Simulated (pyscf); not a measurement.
Optimised with ωB97X-D3(BJ)/def2-SVP in PySCF. Correlated levels are frozen-core, on RHF or UHF. ΔMP2 is the change of the MP2 total energy from the triple- to the quadruple-zeta basis.

SMILES: FCCF
```xyz
8

F     -1.1742    -0.3874    -1.8441
C     -0.2706     0.5102    -1.3212
C      0.0827     0.0742     0.0895
F      0.9872     0.9710     0.6120
H     -0.7195     1.5178    -1.3098
H      0.6333     0.5310    -1.9533
H     -0.8209     0.0541     0.7220
H      0.5307    -0.9339     0.0779
```
Charge 0, spin multiplicity 1.

Problem. List the bond dissociation enthalpies at 298 K of F–CH₂–CH₂–F from CCSD(T)/def2-TZVPP + ΔMP2(QZVPP), from the weakest bond up.

Solution. C–C to •H₂C–F + •H₂C–F: 382.2 kJ/mol; C–H to F–CH•–CH₂–F + H•: 412.3 kJ/mol; C–F to F• + •H₂C–CH₂–F: 460.7 kJ/mol. Ring and multiple bonds, and those that leave no two simple radicals, are not listed. F–CH₂–CH₂–F lies 58.1 kJ/mol over its isomer H₃C–CH(F)–F, and others may lie lower still (electronic energy, ωB97M-D3(BJ)). F–CH•–CH₂–F lies 47.6 kJ/mol over its isomer H₃C–C•(F)–F, and others may lie lower still (electronic energy, ωB97M-D3(BJ)). Other isomers of •H₂C–CH₂–F were not searched in full and may lie lower. The CCSD(T) − MP2 part came from the unnamed code, without density fitting, on the same reference. Left out: the spin-orbit lowering of F.
